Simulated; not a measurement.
Zero-point energy: PBE against B3LYP (VWN5) for 12 period-3 main-group species (kcal/mol; each level at its own relaxed geometries; where no basis is named, def2-TZVP; DFT functionals carry a dispersion term only where D3 is named).

```tsv
species	quantity	PBE
Cl2H2O2Si2, Cl[Si@H]1O[Si@H](Cl)O1 (C2h), singlet	harmonic zero-point energy	19.16
Al2H2O3, [OH][Al]1[O][AlH][O]1 (Cs), singlet	harmonic zero-point energy	17.99
[Al(Me)2(OH2)]+, singlet	harmonic zero-point energy	58.98
C5H10Si, C[SiH]1CC=CC1 (Cs), singlet	harmonic zero-point energy	81.10
CH7ClSi2 (SMILES C[SiH2][SiH2]Cl), singlet	harmonic zero-point energy	44.15
F2H2Si3, F[Si]1(F)[SiH]=[SiH]1 (C2v), singlet	harmonic zero-point energy	14.18
BCl3, singlet	harmonic zero-point energy	4.67
SiCl3(OH), singlet	harmonic zero-point energy	11.92
CH6F2Si2 (SMILES FC[SiH2][SiH2]F), singlet	harmonic zero-point energy	40.53
F2H6Si3 (SMILES F[SiH2][Si@@H](F)[SiH3]), singlet	harmonic zero-point energy	34.35
CH8OSi2 (SMILES CO[SiH2][SiH3]), singlet	harmonic zero-point energy	50.93
C2H7NSi (SMILES [H]/N=C\[SiH2]C), singlet	harmonic zero-point energy	51.50
```

Problem. Predict the sign and size of the difference between PBE and B3LYP (VWN5) for these rows.

Solution. Over these rows PBE lies above B3LYP (VWN5) in 0 and below it in 12. Mean signed difference -1.09 kcal/mol (median -1.30), mean absolute 1.09 kcal/mol. Range: -2.25 (C5H10Si, C[SiH]1CC=CC1 (Cs), singlet) to -0.06 (BCl3, singlet); the mean absolute value is 3.0 % of the mean B3LYP (VWN5) value.

```
species                                                              quantity    PBE  B3LYP (VWN5)  PBE − B3LYP (VWN5)
-------------------------------------------------  --------------------------  -----  ------------  ------------------
C5H10Si, C[SiH]1CC=CC1 (Cs), singlet               harmonic zero-point energy  81.10         83.35               -2.25
CH8OSi2 (SMILES CO[SiH2][SiH3]), singlet           harmonic zero-point energy  50.93         52.60               -1.67
C2H7NSi (SMILES [H]/N=C\[SiH2]C), singlet          harmonic zero-point energy  51.50         53.03               -1.53
[Al(Me)2(OH2)]+, singlet                           harmonic zero-point energy  58.98         60.47               -1.49
CH6F2Si2 (SMILES FC[SiH2][SiH2]F), singlet         harmonic zero-point energy  40.53         41.92               -1.39
CH7ClSi2 (SMILES C[SiH2][SiH2]Cl), singlet         harmonic zero-point energy  44.15         45.47               -1.33
F2H6Si3 (SMILES F[SiH2][Si@@H](F)[SiH3]), singlet  harmonic zero-point energy  34.35         35.63               -1.28
Cl2H2O2Si2, Cl[Si@H]1O[Si@H](Cl)O1 (C2h), singlet  harmonic zero-point energy  19.16         19.90               -0.73
Al2H2O3, [OH][Al]1[O][AlH][O]1 (Cs), singlet       harmonic zero-point energy  17.99         18.58               -0.59
F2H2Si3, F[Si]1(F)[SiH]=[SiH]1 (C2v), singlet      harmonic zero-point energy  14.18         14.70               -0.52
SiCl3(OH), singlet                                 harmonic zero-point energy  11.92         12.20               -0.28
BCl3, singlet                                      harmonic zero-point energy   4.67          4.73               -0.06
```

B3LYP (VWN5) is itself an approximate functional, so these are differences between two approximations. How the rows were picked: each rests on the lowest structure that B3LYP (VWN5) found for a species, here main-group singlets alone, and only if it has the bonds drawn (isomer and cluster sets apart). 65 such values of this class stand on points that pass the checks (modes over 15 cm⁻¹, clear bonding, no singlet with degenerate open orbitals and, where defined, T1 under 0.022 for singlets or 0.03 for open shells and <S²> within 0.1 of the pure value); species with a large T1 in CCSD(T) are not taken. For 62 of them PBE reaches like points (same bonds, angles within 12°, torsions within 30°, angle sums at three-coordinate atoms within 8°) that pass too; the other 3 are left out, so the spread may be understated. These 12, one a species, are a random draw from those not tabulated elsewhere. Differences are taken before rounding.
